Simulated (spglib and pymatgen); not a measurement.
```
CELL_PARAMETERS angstrom
      5.94626     0.00000     0.00000
      0.00000     3.16061     0.00000
      0.00000     0.00000     8.17940
ATOMIC_POSITIONS crystal
  Ta 0.13862 0.25000 0.86883
  Ta 0.86138 0.75000 0.13117
  Ta 0.36138 0.75000 0.36883
  Ta 0.63862 0.25000 0.63117
  Co 0.99134 0.25000 0.38614
  Co 0.00866 0.75000 0.61386
  Co 0.50866 0.75000 0.88614
  Co 0.49134 0.25000 0.11386
  B  0.23299 0.25000 0.57718
  B  0.76701 0.75000 0.42282
  B  0.26701 0.75000 0.07718
  B  0.73299 0.25000 0.92282
  B  0.16365 0.25000 0.17135
  B  0.83635 0.75000 0.82865
  B  0.33635 0.75000 0.67135
  B  0.66365 0.25000 0.32865
```

### Question
Compute the reciprocal basis b1, b2, b3 (a_i·b_j = 2π δ_ij).

### Answer
rows in 1/Å:
```
1.0567  0.0000  0.0000
0.0000  1.9880  0.0000
0.0000  0.0000  0.7682
```

Zone volume 1.614 Å⁻³.

### Question
How many irreducible k-points remain of a Γ-centred 4×7×3 mesh, with time reversal?

### Answer
24 of 84.

Coordinates from mp-1189690 of the Materials Project (computed, not measured). Worked out with spglib and pymatgen to 0.01 Å.
